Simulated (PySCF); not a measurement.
Gas-phase reaction: 2 SF4 = S2 + 4 F2

Energies from PySCF (xtb for GFN2), thermal terms from the rigid-rotor harmonic-oscillator model, ideal gas at 1 bar. The comparison is the NASA 1993 polynomial table, which mixes measured and estimated data. S°(298 K) at PBE0/def2-TZVP differs from the NASA 1993 table for SF4 (-5 J/mol/K); whether the harmonic model or the table's entry is off was not settled. † marks an energy on the PBE0/def2-TZVP geometry and frequencies; other levels use their own. MP2 and CCSD(T) freeze the core. Open shells (unrestricted): S2 (multiplicity 3); the rest are closed-shell singlets. GFN2 has no spin-polarisation term. MP2 isn't extrapolated to the basis-set limit; its ΔH°(298 K) is 1446.9 kJ in def2-SVP and 1735.4 kJ in def2-TZVPP. CCSD(T) isn't extrapolated to the basis-set limit; its ΔH°(298 K) is 1331.6 kJ in def2-SVP and 1605.0 kJ in def2-TZVPP. The harmonic model lacks anharmonicity and excited electronic states, which grow with temperature; levels with a mode under 35 cm⁻¹ are left out. The table's entry may be an old estimate for SF4, S2 (not checked at source).

ΔH° and ΔS° at 298 K: table 1655 kJ, 440 J/K; CCSD(T)/def2-SVP† 1332 kJ, 447 J/K; GFN2-xTB 1990 kJ, 419 J/K; MP2/def2-SVP† 1447 kJ, 447 J/K.

Task: With the heat capacities included, give log10 K at 600, 800, 1000, 1600, 1800 K for each.

Result: 
```json
[
 {"T (K)": "600", "table": "-121.1", "CCSD(T)/def2-SVP†": "-92.7", "GFN2-xTB": "-151.5", "MP2/def2-SVP†": "-102.7"},
 {"T (K)": "800", "table": "-85.2", "CCSD(T)/def2-SVP†": "-63.8", "GFN2-xTB": "-108.3", "MP2/def2-SVP†": "-71.4"},
 {"T (K)": "1000", "table": "-63.7", "CCSD(T)/def2-SVP†": "-46.6", "GFN2-xTB": "-82.5", "MP2/def2-SVP†": "-52.6"},
 {"T (K)": "1600", "table": "-31.7", "CCSD(T)/def2-SVP†": "-20.9", "GFN2-xTB": "-43.9", "MP2/def2-SVP†": "-24.7"},
 {"T (K)": "1800", "table": "-25.8", "CCSD(T)/def2-SVP†": "-16.2", "GFN2-xTB": "-36.8", "MP2/def2-SVP†": "-19.5"}
]
```
Ten kJ in ΔG° is worth 0.87 decades in K at 600 K and 0.29 at 1800 K. Holding ΔH° and ΔS° at their 298 K values would give -25.0 (table), -15.3 (CCSD(T)/def2-SVP†), -35.9 (GFN2-xTB) at 1800 K.
